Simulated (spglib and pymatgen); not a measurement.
Simulated powder pattern, Fe Kα, λ = 1.93735 Å (kinematic, ideal powder, no thermal factors, no anomalous dispersion; the 14 strongest lines at most, above 1 %, up to 2θ = 90°):

```
2θ (°)  I/Imax (%)
------  ----------
22.46          2.9
24.24          1.4
42.65           20
45.85           22
48.73          100
49.66          1.9
52.53          1.1
64.40           21
71.50          2.4
72.13          3.8
78.09           17
86.97           16
```

**Question.** Pick the candidate that matches the pattern.
(A) SnO2, Imma (No. 74), a = 6.4978 Å, b = 6.8289 Å, c = 6.8280 Å, α = β = γ = 90.00°
(B) SiO2, I4/mmm (No. 139), a = b = 8.9441 Å, c = 5.2235 Å, α = β = γ = 90.00°
(C) SnO, Cmce (No. 64), a = 5.4738 Å, b = 5.4756 Å, c = 10.2220 Å, α = β = γ = 90.00°
(D) Ag3O, P-31m (No. 162), a = b = 5.3271 Å, c = 4.9740 Å, α = β = 90.00°, γ = 120.00°

**Answer.** D, Ag3O, P-31m (No. 162), a = b = 5.3271 Å, c = 4.9740 Å, α = β = 90.00°, γ = 120.00°

Other candidates: SiO2, DFT-relaxed, Materials Project mp-1179454; SnO, DFT-relaxed, Materials Project mp-545820; SnO2, DFT-relaxed, Materials Project mp-1041584.

Coordinates from mp-27819 of the Materials Project (computed, not measured). By spglib and pymatgen, symprec 0.01 Å.
